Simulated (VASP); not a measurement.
# HfO2: cell size and functional, part 2 of 2

Aim: relax HfO2 at several levels of theory and compare the cells. The starting structure is a measured crystal structure from the Crystallography Open Database. The first relaxation on each setting starts from this cell expanded by 3 % in volume.

VASP 6.6.1.

Results so far: LDA 11.01 Å³ an atom; PBE 11.67 Å³ an atom.

**4. Relaxation with PBEsol + D3(BJ)**

Level of this step: PBEsol with D3(BJ); plane waves and PAW (Hf_pv, O) (VASP).

PBEsol restores the gradient expansion of exchange and is tuned for the cells of solids. D3 with Becke-Johnson damping keeps a finite attraction at short range. This run starts from the cell of an earlier relaxation, which isn't shown; the restart sets up the plane waves anew.

File INCAR:

```
SYSTEM = HfO2
PREC = Accurate
ENCUT = 520
EDIFF = 1E-06
NELM = 100
ISMEAR = 0
SIGMA = 0.03
LREAL = .FALSE.
ALGO = Normal
GGA = PS
IVDW = 12
NBANDS = 56
LASPH = .TRUE.
LORBIT = 11
LWAVE = .FALSE.
LCHARG = .FALSE.
KPAR = 8
NCORE = 2
IBRION = 2
NSW = 50
ISIF = 3
EDIFFG = -0.006
```

File POSCAR:

```
HfO2
1.0
    5.0370922053      0.0000000000     -0.0036864411
    0.0000000000      5.1541061319      0.0000000000
   -0.8355975364      0.0000000000      5.1226885620
Hf O
4 8
Direct
    0.2778477159      0.4578526488      0.7079688095
    0.7221522841      0.9578526488      0.7920311905
    0.7221522841      0.5421473512      0.2920311905
    0.2778477159      0.0421473512      0.2079688095
    0.4452322545      0.7405611228      0.9829600879
    0.5547677455      0.2405611228      0.5170399121
    0.5547677455      0.2594388772      0.0170399121
    0.4452322545      0.7594388772      0.4829600879
    0.0766116240      0.1525004233      0.8318870085
    0.9233883760      0.6525004233      0.6681129915
    0.9233883760      0.8474995767      0.1681129915
    0.0766116240      0.3474995767      0.3318870085
```

File KPOINTS:

```
Automatic mesh
0
Gamma
4 4 4
0 0 0
```

PAW data sets: Hf_pv and O (PBE family, release 64).

Started as:

```sh
> mpirun -np 16 vasp_std
```

The program printed:

```text
[banner, memory and clock lines left out]
running   16 mpi-ranks, on    1 nodes
[...]
|                                                                             |
|               ----> ADVICE to this user running VASP <----                  |
|                                                                             |
|     You enforced a specific xc type in the INCAR file but a different       |
|     [... a line on the potential file left out ...]
|     I HOPE YOU KNOW WHAT YOU ARE DOING!                                     |
|                                                                             |

 LDA part: xc-table for (Slater+PW92), standard interpolation
 POSCAR, INCAR and KPOINTS ok, starting setup
[...]
entering main loop
       N       E                     dE             d eps       ncg     rms          rms(c)
DAV:   1     0.564472045452E+03    0.56447E+03   -0.50349E+04  3360   0.158E+03
DAV:   2    -0.111850858429E+03   -0.67632E+03   -0.65508E+03  4224   0.410E+02
[...]
DAV:   2    -0.127354784688E+03    0.23425E-03   -0.11859E-03  3840   0.150E-01    0.914E-02
DAV:   3    -0.127354743891E+03    0.40797E-04   -0.46587E-05  3784   0.388E-02    0.482E-02
DAV:   4    -0.127354734053E+03    0.98378E-05   -0.30023E-05  3976   0.264E-02    0.395E-02
DAV:   5    -0.127354734027E+03    0.25543E-07   -0.19067E-06  2736   0.608E-03
   2 F= -.13001779E+03 E0= -.13001779E+03  d E =0.193001E-04
 trial-energy change:    0.000019  1 .order    0.000015   -0.000076    0.000105
 step:   0.3829(harm=  0.4187)  dis= 0.00009  next Energy=  -130.017820 (dE=-0.143E-04)
[...]
N       E                     dE             d eps       ncg     rms          rms(c)
DAV:   1    -0.127353484373E+03    0.12497E-02   -0.43749E-03  3552   0.343E-01    0.208E-01
DAV:   2    -0.127353398391E+03    0.85982E-04   -0.43357E-04  3816   0.915E-02    0.548E-02
DAV:   3    -0.127353383283E+03    0.15108E-04   -0.16243E-05  3752   0.228E-02    0.257E-02
DAV:   4    -0.127353379690E+03    0.35931E-05   -0.11793E-05  3936   0.167E-02    0.215E-02
DAV:   5    -0.127353379862E+03   -0.17272E-06   -0.78160E-07  2200   0.400E-03
   3 F= -.13001782E+03 E0= -.13001782E+03  d E =-.136170E-04
[...]
reached required accuracy - stopping structural energy minimisation
```

The job ended after 46 s (16 MPI ranks of Intel Xeon Platinum 8259CL at 2.50GHz (Skylake/Cascade Lake), shared host; peak memory 4.4 GiB).

Parts of OUTCAR (step 4):

```text
 Edisp (eV)   -2.66305

 Edisp (eV)   -2.66444

  Total      -0.00108    -0.02717    -0.00843     0.00000     0.00000    -0.00844
  in kB      -0.01303    -0.32721    -0.10152     0.00000     0.00000    -0.10168
  external pressure =       -0.15 kB  Pullay stress =        0.00 kB

 POSITION                                       TOTAL-FORCE (eV/Angst)
 -----------------------------------------------------------------------------------
      0.80813      2.36004      3.62606        -0.002017      0.000055     -0.001361
      2.97611      4.93728      4.05509         0.002017      0.000055      0.001361
      3.39397      2.79445      1.49348         0.002017     -0.000055      0.001361
      1.22599      0.21721      1.06445        -0.002017     -0.000055     -0.001361
      1.42144      3.81726      5.03428        -0.002081      0.002254      0.000427
      2.36281      1.24002      2.64686         0.002081      0.002254     -0.000427
      2.78066      1.33722      0.08525         0.002081     -0.002254     -0.000427
      1.83929      3.91446      2.47268        -0.002081     -0.002254      0.000427
     -0.30932      0.78597      4.26166        -0.000926     -0.002474      0.000980
      4.09356      3.36322      3.41949         0.000926     -0.002474     -0.000980
      4.51142      4.36851      0.85788         0.000926      0.002474     -0.000980
      0.10854      1.79127      1.70005        -0.000926      0.002474      0.000980
 -----------------------------------------------------------------------------------
    total drift:                               -0.000000     -0.000000      0.000000

  FREE ENERGIE OF THE ION-ELECTRON SYSTEM (eV)
  ---------------------------------------------------
  free  energy   TOTEN  =      -130.0178197256 eV

  energy  without entropy=     -130.0178197256  energy(sigma->0) =     -130.01781973

[... 2 parts as in an earlier step ...]

[... 2 further parts left out ...]
[key lines of the parts left out:]
E-fermi :   3.4640
```

With PBEsol + D3(BJ) the relaxed cell holds 11.085 Å³ an atom, -3.82 % against the measured cell, with a = 5.038 Å, b = 5.154 Å and c = 5.191 Å. That is +0.66 % from LDA.

**5. Relaxation with r2SCAN**

r2SCAN adds the kinetic-energy density, costs more than a GGA and is run with LASPH. This run starts from the cell of an earlier relaxation, which isn't shown; the restart sets up the plane waves anew.

INCAR, as its differences from that of step 4:

```diff
@@ -9,6 +9,5 @@
 ALGO = Normal
-GGA = PS
-IVDW = 12
+METAGGA = R2SCAN
+LASPH = .TRUE.
 NBANDS = 56
-LASPH = .TRUE.
 LORBIT = 11
```

File POSCAR:

```
HfO2
1.0
    5.0909749569      0.0000000000     -0.0129883542
    0.0000000000      5.1610483139      0.0000000000
   -0.8535158636      0.0000000000      5.1962682371
Hf O
4 8
Direct
    0.2763068157      0.4583174003      0.7078357550
    0.7236931843      0.9583174003      0.7921642450
    0.7236931843      0.5416825997      0.2921642450
    0.2763068157      0.0416825997      0.2078357550
    0.4476642896      0.7421087224      0.9792363548
    0.5523357104      0.2421087224      0.5207636452
    0.5523357104      0.2578912776      0.0207636452
    0.4476642896      0.7578912776      0.4792363548
    0.0708037240      0.1647698082      0.8426157869
    0.9291962760      0.6647698082      0.6573842131
    0.9291962760      0.8352301918      0.1573842131
    0.0708037240      0.3352301918      0.3426157869
```

KPOINTS is that of step 4.

Started as:

```sh
> mpirun -np 16 vasp_std
```

The program printed:

```text
[banner, memory and clock lines left out]
running   16 mpi-ranks, on    1 nodes
[...]
[... a notice as in an earlier step ...]

 LDA part: xc-table for (None), standard interpolation
 POSCAR, INCAR and KPOINTS ok, starting setup
[...]
entering main loop
       N       E                     dE             d eps       ncg     rms          rms(c)
DAV:   1     0.410989787669E+03    0.41099E+03   -0.51822E+04  3368   0.162E+03
DAV:   2    -0.286556861745E+03   -0.69755E+03   -0.67806E+03  4208   0.420E+02
DAV:   3    -0.321818471021E+03   -0.35262E+02   -0.35120E+02  3992   0.860E+01
DAV:   4    -0.322285469627E+03   -0.46700E+00   -0.46612E+00  4200   0.108E+01
[...]
DAV:  15    -0.275213910274E+03    0.18543E-05   -0.91260E-06  4072   0.139E-02    0.501E-03
DAV:  16    -0.275213911601E+03   -0.13267E-05   -0.21072E-06  2656   0.672E-03    0.138E-02
DAV:  17    -0.275213911308E+03    0.29346E-06   -0.20968E-07  2368   0.240E-03
   1 F= -.27521391E+03 E0= -.27521391E+03  d E =-.275214E+03
[...]
reached required accuracy - stopping structural energy minimisation
```

Wall time 55 s (16 MPI ranks); peak memory 4.1 GiB.

From OUTCAR (step 5):

```text
  Total        0.0096990      0.0061999      0.0132701      0.0000000      0.0000000      0.0189010
  in kB        0.1138641      0.0727860      0.1557891      0.0000000      0.0000000      0.2218949
  external PRESSURE =       0.1141464 kB  Pullay stress =       0.0000000 kB

 POSITION                                       TOTAL-FORCE (eV/Angst)
 -----------------------------------------------------------------------------------
      0.80252      2.36540      3.67452        -0.001519     -0.000751     -0.003287
      3.00818      4.94592      4.10690         0.001519     -0.000751      0.003287
      3.43494      2.79565      1.50876         0.001519      0.000751      0.003287
      1.22928      0.21513      1.07638        -0.001519      0.000751     -0.003287
      1.44325      3.83006      5.08256        -0.000688     -0.000389     -0.003679
      2.36745      1.24953      2.69885         0.000688     -0.000389      0.003679
      2.79421      1.33099      0.10072         0.000688      0.000389      0.003679
      1.87001      3.91151      2.48443        -0.000688      0.000389     -0.003679
     -0.35873      0.85038      4.37754        -0.002118      0.001564      0.004192
      4.16943      3.43091      3.40388         0.002118      0.001564     -0.004192
      4.59619      4.31066      0.80574         0.002118     -0.001564     -0.004192
      0.06803      1.73014      1.77940        -0.002118     -0.001564      0.004192
 -----------------------------------------------------------------------------------
    total drift:                               -0.000000      0.000000     -0.000000

  FREE ENERGIE OF THE ION-ELECTRON SYSTEM (eV)
  ---------------------------------------------------
  free  energy   TOTEN  =      -275.2139113077 eV

  energy  without entropy=     -275.2139113077  energy(sigma->0) =     -275.21391131

[... 2 parts as in an earlier step ...]

[... 2 further parts left out ...]
[key lines of the parts left out:]
E-fermi :   3.0113
```

With r2SCAN the relaxed cell holds 11.373 Å³ an atom, -1.32 % against the measured cell, with a = 5.091 Å, b = 5.161 Å and c = 5.266 Å. That is +3.27 % from LDA.

**6. Relaxation with r2SCAN + rVV10**

rVV10 adds a nonlocal correlation energy for dispersion. This run starts from the cell of an earlier relaxation, which isn't shown and was stopped at its time limit.

INCAR, as its differences from that of step 5:

```diff
@@ -10,2 +10,6 @@
 METAGGA = R2SCAN
+LUSE_VDW = .TRUE.
+IVDW_NL = 2
+BPARAM = 11.95
+CPARAM = 0.0093
 LASPH = .TRUE.
```

File POSCAR:

```
HfO2
1.0
    5.0694196713      0.0000000000     -0.0018809792
    0.0000000000      5.1656262662      0.0000000000
   -0.8389031611      0.0000000000      5.1645316864
Hf O
4 8
Direct
    0.2764293856      0.4588043741      0.7078540456
    0.7235706144      0.9588043741      0.7921459544
    0.7235706144      0.5411956259      0.2921459544
    0.2764293856      0.0411956259      0.2078540456
    0.4464630664      0.7412570648      0.9808576563
    0.5535369336      0.2412570648      0.5191423437
    0.5535369336      0.2587429352      0.0191423437
    0.4464630664      0.7587429352      0.4808576563
    0.0748820202      0.1573797654      0.8362460271
    0.9251179798      0.6573797654      0.6637539729
    0.9251179798      0.8426202346      0.1637539729
    0.0748820202      0.3426202346      0.3362460271
```

KPOINTS is that of step 5.

Started as:

```sh
> mpirun -np 16 vasp_std
```

The program printed:

```text
[banner, memory and clock lines left out]
running   16 mpi-ranks, on    1 nodes
[...]
|                                                                             |
|               ----> ADVICE to this user running VASP <----                  |
|                                                                             |
|     You have switched on vdW-DFT.                                           |
|     This routine was written and supplied by Jiri Klimes. We recommend      |
|     that you carefully read and cite the following publications:            |
|       J. Klimes, D.R. Bowler, A. Michelides                                 |
|          J. Phys.: Cond Matt. 22 022201 (2010)                              |
|       J. Klimes, D.R. Bowler, A. Michelides                                 |
|          Phys. Rev. B. 83, 195131 (2011)                                    |
|     and references therein.                                                 |
|                                                                             |

[...]
Total rVV10 correction in eV:      2.0214036    93.0520634
   1 F= -.27317831E+03 E0= -.27317831E+03  d E =-.273178E+03
[... from here on, the cycles between the ionic steps are left out ...]
   2 F= -.27317777E+03 E0= -.27317777E+03  d E =0.537336E-03
   3 F= -.27317857E+03 E0= -.27317857E+03  d E =-.263058E-03
   4 F= -.27317857E+03 E0= -.27317857E+03  d E =-.262763E-03
   5 F= -.27317857E+03 E0= -.27317857E+03  d E =-.261751E-03
   6 F= -.27317861E+03 E0= -.27317861E+03  d E =-.411030E-04
   7 F= -.27317862E+03 E0= -.27317862E+03  d E =-.417142E-04
   8 F= -.27317865E+03 E0= -.27317865E+03  d E =-.349956E-04
   9 F= -.27317866E+03 E0= -.27317866E+03  d E =-.417662E-04
  10 F= -.27317868E+03 E0= -.27317868E+03  d E =-.202256E-04
  11 F= -.27317869E+03 E0= -.27317869E+03  d E =-.281804E-04
  12 F= -.27317871E+03 E0= -.27317871E+03  d E =-.243788E-04
  13 F= -.27317871E+03 E0= -.27317871E+03  d E =-.296041E-04
  14 F= -.27317872E+03 E0= -.27317872E+03  d E =-.365246E-04
  15 F= -.27317872E+03 E0= -.27317872E+03  d E =-.382239E-04
  16 F= -.27317874E+03 E0= -.27317874E+03  d E =-.209669E-04
 trial-energy change:   -0.000021  1 .order   -0.000014   -0.000016   -0.000011
 step:   1.5687(harm=  1.5687)  dis= 0.00107  next Energy=  -273.178749 (dE=-0.259E-04)
 reached required accuracy - stopping structural energy minimisation
```

The job ended after 12 min (16 MPI ranks; peak memory 6.6 GiB; 3.2 h of CPU time).

Parts of OUTCAR (step 6):

```text
  Total        0.0485040      0.0081924      0.0631405      0.0000000      0.0000000      0.0081561
  in kB        0.5743156      0.0970024      0.7476193      0.0000000      0.0000000      0.0965729
  external PRESSURE =       0.4729791 kB  Pullay stress =       0.0000000 kB

 POSITION                                       TOTAL-FORCE (eV/Angst)
 -----------------------------------------------------------------------------------
      0.80846      2.36897      3.65699        -0.002229      0.004010      0.000560
      3.00152      4.95165      4.09058         0.002229      0.004010     -0.000560
      3.42162      2.79638      1.50702         0.002229     -0.004010     -0.000560
      1.22856      0.21371      1.07342        -0.002229     -0.004010      0.000560
      1.43861      3.82872      5.06778         0.002342      0.002080     -0.003028
      2.37137      1.24604      2.67979        -0.002342      0.002080      0.003028
      2.79147      1.33664      0.09623        -0.002342     -0.002080      0.003028
      1.85871      3.91931      2.48421         0.002342     -0.002080     -0.003028
     -0.32612      0.81576      4.32288        -0.001098      0.001157      0.000260
      4.13609      3.39844      3.42469         0.001098      0.001157     -0.000260
      4.55620      4.34959      0.84112         0.001098     -0.001157     -0.000260
      0.09398      1.76691      1.73932        -0.001098     -0.001157      0.000260
 -----------------------------------------------------------------------------------
    total drift:                               -0.000000     -0.000000     -0.000000

  FREE ENERGIE OF THE ION-ELECTRON SYSTEM (eV)
  ---------------------------------------------------
  free  energy   TOTEN  =      -273.1787442067 eV

  energy  without entropy=     -273.1787442067  energy(sigma->0) =     -273.17874421

[... 2 parts as in an earlier step ...]

[... 2 further parts left out ...]
[key lines of the parts left out:]
E-fermi :   3.0841
```

Logs of long relaxations may skip ionic steps without a mark.

With r2SCAN + rVV10 the relaxed cell holds 11.276 Å³ an atom, -2.16 % against the measured cell, with a = 5.070 Å, b = 5.165 Å and c = 5.235 Å. That is +2.39 % from LDA.

**7. All runs side by side**

| level | volume (Å³/atom) | against the measured cell (%) | a (Å) | b (Å) | c (Å) | pressure left (GPa) | core minutes |
| --- | --- | --- | --- | --- | --- | --- | --- |
| LDA | 11.013 | -4.45 | 5.0336 | 5.1259 | 5.1943 | -0.02 | 121.0 |
| PBE | 11.674 | 1.29 | 5.1409 | 5.19 | 5.3264 | -0.06 | 122.0 |
| PBEsol + D3(BJ) | 11.085 | -3.82 | 5.0378 | 5.1545 | 5.1909 | -0.01 | 109.0 |
| r2SCAN | 11.373 | -1.32 | 5.091 | 5.161 | 5.2659 | 0.01 | 337.0 |
| r2SCAN + rVV10 | 11.276 | -2.16 | 5.0703 | 5.1654 | 5.235 | 0.05 | 595.0 |

Core minutes are wall time times ranks, summed over the relaxations behind a row (those for a bulk modulus apart), on shared hosts.

**8. What came out**

```
volume, LDA             : 11.01 Å³/atom
volume, PBE             : 11.67 Å³/atom
volume, PBEsol + D3(BJ) : 11.09 Å³/atom
volume, r2SCAN          : 11.37 Å³/atom
volume, r2SCAN + rVV10  : 11.28 Å³/atom
```

**Reading.** Across 5 levels the volume of HfO2 spans 6.0 %, from 11.01 Å³ an atom (LDA) to 11.67 Å³ (PBE). Against the measured volume of the starting structure, PBE comes nearest (+1.3 %) and LDA lies farthest (-4.4 %). The measured cell holds zero-point expansion and, unless it was taken cold, thermal expansion, which the runs lack, so small differences decide nothing. Adding rVV10 to r2SCAN changes the volume by -0.9 %. Spin-orbit coupling is left out of all runs, which can matter with elements this heavy. All runs keep the symmetry of the start, so they can't find a distortion of lower symmetry. Further runs on this material are not shown.

[Lines on the potential files, build, host, timing and source positions are cut from VASP's logs without a mark.]

[Logs are printed without paths, hosts, clocks, repeated set-up lines and the standing remarks that a program may print on its own settings, such as how far it seeks lower states.]

[Hosts, paths, dates, database ids (printed as entryN), source tags and the programs' standing remarks are cut or masked in the printed files.]
